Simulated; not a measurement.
Checking a run of the unnamed code on CaI₂ (P1, 6 atoms in the cell). The aim is a self-consistent single point with DFT, PBE, plane waves, default PAW files.

The input file:

Input for the unnamed code:
```yaml
crystal:
  lattice:
    - [3.943727, 0.000000, 0.000000]
    - [-1.971864, 3.415368, 0.000000]
    - [0.000000, 0.000000, 15.339489]
  atoms:
    - { symbol: Ca, position: [0.320161, 0.661725, 0.251410] }
    - { symbol: Ca, position: [0.663541, 0.354605, 0.758165] }
    - { symbol: I, position: [0.309981, 0.624908, 0.625854] }
    - { symbol: I, position: [0.701371, 0.364013, 0.127267] }
    - { symbol: I, position: [0.654705, 0.300947, 0.364456] }
    - { symbol: I, position: [0.350241, 0.693802, 0.872848] }
basis:
  ecutwfc: 12.5 Ry
kpoints:
  mp_grid:
    grid: [5, 5, 2]
hamiltonian:
  xc: pbe
  pseudopotentials:
    kind: paw
scf:
  occupations:
    method: cold
    width: 0.0073 Ry
output:
  forces: true
  eigenvalues: true
  stress: true
```

Output (repeated stretches shortened):

```
WARN basis.ecutwfc = 170.071164037425 eV is below the records' recommended cutoff, and the density's cutoff is lower with it unless basis.ecutrho_ratio is high …
WARN dft: RAYON_NUM_THREADS=1 ignored (pool sized by the plan → 1); use --threads N
Pseudopotentials: kind: paw
Pseudopotential: Ca, paw, valence charge 10
Pseudopotential: I, paw, valence charge 17
Crystal: 6 atoms, lattice volume = 206.612 Å³
Basis set: ecut = 170.071164037425 eV, 1035 PW (Γ), exchange–correlation on 36×36×144 points (8 copies of the dense FFT grid, shifted against one another)
Bands: 53, of which v1, the nominal top of the filled ones, is band 44 counted from 1 (43 counted from 0)
Symmetry: 1 space group operations
Space group: P1 (ITA 1), of the structure as read, at distance tolerance 5.9e-5 Å
k-points: 26 of 50 (time reversal used)
Initial density: superposition of atomic densities (neutral atoms: chi_scale 0, normalization atom), corrected by the library's trained network
Initial wavefunctions: pseudopotential atomic-orbital guess
Eigensolver: davidson
Functional: x = pbe(κ = 0.804, μ = 0.2195149727645171), c = pbe(β = 0.06672455060314922)
SCF iter   1: F=—  HF=-33565.774177 eV  |F-HF|=—  |Δ(HF+E_count)|=         —  Δρ=1.00e-1  dr2=1.02e1  ethr=1.77e-3  ⟨swp⟩=11.5  Hψ=7470  notcnv=0  defer=1
all-band conjugate gradients solve this SCF's bands
preconditioner: auto → Resta (q_TF=auto, 2.367 Å⁻¹)
SCF iter   2: F=—  HF=-33555.773700 eV  |F-HF|=—  |Δ(HF+E_count)|=    1.00e1  S|Δr|=    0.00e0  Δρ=4.09e-2  dr2=1.36e0  ethr=1.77e-3  ⟨swp⟩=3.0  Hψ=3021  notcnv=0  defer=84
   [... lines left out ...]
SCF iter   7: F=—  HF=-33554.614542 eV  |F-HF|=—  |Δ(HF+E_count)|=   2.30e-6  S|Δr|=    0.00e0  Δρ=1.09e-5  dr2=9.10e-7  ethr=6.36e-9  ⟨swp⟩=2.0  Hψ=1632  notcnv=0  defer=84
SCF iter   8: F=—  HF=-33554.614543 eV  |F-HF|=—  |Δ(HF+E_count)|=   3.63e-7  S|Δr|=    0.00e0  Δρ=4.10e-6  dr2=1.33e-7  ethr=1.03e-9  ⟨swp⟩=2.0  Hψ=1608  notcnv=0  defer=84
SCF iter   9: F=-33554.614543 eV  HF=-33554.614543 eV  |F-HF|=6.55e-11  |Δ(HF+E_count)|=   2.68e-8  S|Δr|=    0.00e0  Δρ=1.35e-6  dr2=9.26e-9  ethr=1.14e-10  ⟨swp⟩=13.1  Hψ=5398  notcnv=0
SCF 1 converged in 9 iterations: F = -33554.614543 eV  dr2 = 9.26e-9
Stability not checked (fill_not_monotonic)
Free energy (F): -33554.614543 eV
Internal energy: -33554.614543 eV  (E = F + TS)
E sigma→0 (E₀):  -33554.614543 eV
Fermi energy:    7.664970 eV
--- Forces (eV/Å), atoms counted from 1 ---
  atom   1  Ca     0.72016094    -0.04056819    -1.00295586
  atom   2  Ca     0.44274944    -0.09529680    -1.41393019
  atom   3  I     -0.16612578     0.09086425    -1.10737694
  atom   4  I     -0.55931122    -0.53240542    -1.19509742
   [... lines left out ...]
  atom   6  I     -0.27146781    -0.06901089     2.74240908
--- Stress (GPa, compression-positive) ---
        9.662199       0.245772       0.305352
        0.245772      10.284777       1.409935
        0.305352       1.409935       2.566891
  P = ⅓ Tr σ = 7.5046 GPa (75.046 kbar)
  The stress holds the Pulay correction. Without it, at fixed plane waves, as pw.x and ABINIT print it: P = -506.2764 GPa
```

Q: Can these results be used? Check the input.

A: The run is not sound. The fault is a basis or grid far too coarse for these potentials. Far below the cutoff that the potentials were made for, the basis cannot represent the orbitals near the nuclei, and energies, forces and above all the stress go wrong. To fix it, restore the cutoff that the potentials need and check convergence. The run converged in 9 iterations without an error; against the sound input the free energy rises by 23.1 eV/atom, the pressure goes from 9.41 to 7.50 GPa, the largest force goes from 2.237 to 2.757 eV/Å and the gap on the mesh goes from 2.199 to 2.534 eV. At a fixed set of plane waves, without the program's Pulay estimate, the pressure is -506.28 GPa against 9.39 GPa.

An input that runs soundly differs in these lines (not the only fix; some lines may just follow from the change or write a value another way):
```diff
-basis:
-  ecutwfc: 12.5 Ry
```

With that input, the run converged in 8 iterations: free energy E − TS (on the zero of these files) -33692.9639 eV; top of the valence band (on the code's own zero) 6.48 eV; gap on the k-point mesh 2.20 eV; pressure 9.41 GPa; largest force (vector length) 2.237 eV/Å (DFT, PBE, plane waves, default PAW files).

On the sound input: the starting cell was generated: these elements placed on a structure prototype, without a prior relaxation; it need not be a known phase or ordering of this composition. Its atoms were displaced at random. Spin-orbit coupling is off. With a pressure of about 9 GPa the cell is away from its equilibrium volume at this level. Forces in this geometry exceed 1 eV/Å. The unnamed code's pressure includes its estimate of the finite-basis (Pulay) stress.
